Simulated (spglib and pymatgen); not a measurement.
Space group Pnma (No. 62); a = 7.233 Å, b = 4.145 Å, c = 8.701 Å, α = β = γ = 90.00°

```tsv
atom	site	symmetry	x	y	z
Nd	4c	.m.	0.0383	0.2500	0.3209
Mg	4c	.m.	0.1328	0.2500	0.9429
Rh	4c	.m.	0.2481	0.7500	0.1266
```

List the spots of the zero-order Laue zone for the beam along [100].

one of each Friedel pair, out to 0.73 1/Å (kinematic intensities, thin crystal, no double diffraction; above 0.5 % of the strongest):

```
hkl     g (1/Å)  d (Å)  I (%)
------  -------  -----  -----
002       0.230  4.350     11
011       0.267  3.742    4.3
0 1 -1    0.267  3.742    4.3
013       0.421  2.376     31
0 1 -3    0.421  2.376     31
004       0.460  2.175     24
020       0.483  2.072    100
022       0.534  1.871    3.9
0 2 -2    0.534  1.871    3.9
015       0.623  1.604    1.0
0 1 -5    0.623  1.604    1.0
024       0.666  1.500     12
0 2 -4    0.666  1.500     12
006       0.690  1.450    7.5
031       0.733  1.365    0.6
0 3 -1    0.733  1.365    0.6
```

Structure: Materials Project mp-1209841, relaxed with DFT. Analysis: spglib and pymatgen, 0.01 Å.
